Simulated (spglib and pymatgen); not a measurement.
Space group Pna2₁ (No. 33); a = 6.652 Å, b = 14.636 Å, c = 6.605 Å, α = 90.00°, β = 90.00°, γ = 90.00°

```
atom  site  symmetry       x       y       z
----  ----  --------  ------  ------  ------
Tl      4a         1  0.1241  0.0329  0.3656
Tl      4a         1  0.0788  0.7952  0.0894
Sb      4a         1  0.1051  0.5725  0.3581
Sb      4a         1  0.1536  0.3194  0.1112
Au      4a         1  0.0367  0.3916  0.4763
Au      4a         1  0.0385  0.1422  0.0007
```

Q: List all atoms of the conventional cell.

A: 24 atoms, in fractional coordinates:

| atom | x | y | z |
|---|---|---|---|
| Tl | 0.1241 | 0.0329 | 0.3656 |
| Tl | 0.3759 | 0.5329 | 0.8656 |
| Tl | 0.6241 | 0.4671 | 0.3656 |
| Tl | 0.8759 | 0.9671 | 0.8656 |
| Tl | 0.0788 | 0.7952 | 0.0894 |
| Tl | 0.4212 | 0.2952 | 0.5894 |
| Tl | 0.5788 | 0.7048 | 0.0894 |
| Tl | 0.9212 | 0.2048 | 0.5894 |
| Sb | 0.1051 | 0.5725 | 0.3581 |
| Sb | 0.3949 | 0.0725 | 0.8581 |
| Sb | 0.6051 | 0.9275 | 0.3581 |
| Sb | 0.8949 | 0.4275 | 0.8581 |
| Sb | 0.1536 | 0.3194 | 0.1112 |
| Sb | 0.3464 | 0.8194 | 0.6112 |
| Sb | 0.6536 | 0.1806 | 0.1112 |
| Sb | 0.8464 | 0.6806 | 0.6112 |
| Au | 0.0367 | 0.3916 | 0.4763 |
| Au | 0.4633 | 0.8916 | 0.9763 |
| Au | 0.5367 | 0.1084 | 0.4763 |
| Au | 0.9633 | 0.6084 | 0.9763 |
| Au | 0.0385 | 0.1422 | 0.0007 |
| Au | 0.4615 | 0.6422 | 0.5007 |
| Au | 0.5385 | 0.3578 | 0.0007 |
| Au | 0.9615 | 0.8578 | 0.5007 |

Coordinates from mp-542839 of the Materials Project (computed, not measured). (spglib and pymatgen; tolerance 0.01 Å.)
